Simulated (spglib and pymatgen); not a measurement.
Space group P4₂/mnm (No. 136); a = 7.2115 Å, b = 7.2115 Å, c = 3.7398 Å, α = 90.00°, β = 90.00°, γ = 90.00°

```tsv
atom	site	symmetry	x	y	z
Tb	2b	m.mm	0.0000	0.0000	0.5000
Ni	8i	m..	0.0885	0.3472	0.0000
As	4g	m.2m	0.2817	0.2817	0.5000
```

Problem. Which lines does a powder of this crystal give with Co Kα radiation (λ = 1.79026 Å)?

Solution. Simulated powder pattern, Co Kα, λ = 1.79026 Å (kinematic, ideal powder, no thermal factors, no anomalous dispersion; the 30 strongest lines at most, above 1 %, up to 2θ = 90°):

| 2θ (°) | d (Å) | I/Imax (%) | hkl |
|---|---|---|---|
| 20.22 | 5.099 | 2.7 | (110) |
| 31.28 | 3.320 | 14 | (101) |
| 32.23 | 3.225 | 1.2 | (210) |
| 34.53 | 3.016 | 1.7 | (111) |
| 41.11 | 2.550 | 27 | (220) |
| 43.00 | 2.442 | 100 | (211) |
| 46.22 | 2.280 | 40 | (310) |
| 50.29 | 2.107 | 28 | (221) |
| 52.55 | 2.022 | 7.6 | (301) |
| 54.74 | 1.947 | 46 | (311) |
| 57.20 | 1.870 | 27 | (002) |
| 59.54 | 1.803 | 1.2 | (400) |
| 61.57 | 1.749 | 15 | (410) |
| 63.55 | 1.700 | 4.1 | (330) |
| 68.80 | 1.584 | 12 | (411) |
| 72.83 | 1.508 | 11 | (222) |
| 76.49 | 1.446 | 18 | (312) |
| 78.53 | 1.414 | 8.0 | (510) |
| 83.39 | 1.346 | 22 | (431)+(501) |
| 83.89 | 1.339 | 3.9 | (520) |
| 85.17 | 1.323 | 2.8 | (511) |
| 87.21 | 1.298 | 1.1 | (402) |
| 88.98 | 1.277 | 11 | (412) |
| 89.20 | 1.275 | 6.3 | (440) |

The structure is the DFT-relaxed one (GGA, GGA+U or r2SCAN) of Materials Project entry mp-1103784. Worked out with spglib and pymatgen to 0.01 Å.
